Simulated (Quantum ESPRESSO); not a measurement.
# Rb₂NaInF₆: field gradients at the nuclei

```yaml
crystal:
  lattice:
    - [0.00000, 4.43030, 4.43030]
    - [4.43030, 0.00000, 4.43030]
    - [4.43030, 4.43030, 0.00000]
  atoms:
    - { symbol: Rb, position: [0.75000, 0.75000, 0.75000] }
    - { symbol: Rb, position: [0.25000, 0.25000, 0.25000] }
    - { symbol: Na, position: [0.50000, 0.50000, 0.50000] }
    - { symbol: In, position: [0.00000, 0.00000, 0.00000] }
    - { symbol: F, position: [0.76171, 0.23829, 0.23829] }
    - { symbol: F, position: [0.23829, 0.76171, 0.76171] }
    - { symbol: F, position: [0.23829, 0.76171, 0.23829] }
    - { symbol: F, position: [0.76171, 0.23829, 0.76171] }
    - { symbol: F, position: [0.23829, 0.23829, 0.76171] }
    - { symbol: F, position: [0.76171, 0.76171, 0.23829] }
```
The cell comes from the Materials Project (a computed structure). It is Rb2NaInF6 in Fm-3m; whether this form has been observed was not checked. Stability against distortions was not tested.

Convention: |Vzz| is the largest principal value, η_Q = (Vxx − Vyy)/Vzz, |C_Q| = |eQVzz/h|. Cores are frozen. Against all-electron runs on small test molecules, this scheme's |Vzz| missed by −6 to +4 % (−29 % in KF) on F.

Quadrupole moments taken as inputs (sizes, barn, from the tables of PySCF and pymatgen): ⁸⁵Rb 0.276, ²³Na 0.104, ¹¹⁵In 0.77.

Question: What do the calculations give at each independent site (field gradients by PBE PAW (JTH datasets; density from pw.x of a modified build of Quantum ESPRESSO, gradients reconstructed from it by a script), 30 Ha, k-mesh 5×5×5 through Γ)?

Answer: 
```csv
site,site symmetry,Vzz (10²¹ V/m²),η_Q,∣C_Q∣ (MHz)
"Rb (atoms 1, 2)",-43m,0,–,0 (⁸⁵Rb)
Na (atom 3),m-3m,0,–,0 (²³Na)
In (atom 4),m-3m,0,–,0 (¹¹⁵In)
"F (atoms 5, 6, 7, 8, 9, 10)",4mm,8.05,0.00,–
```
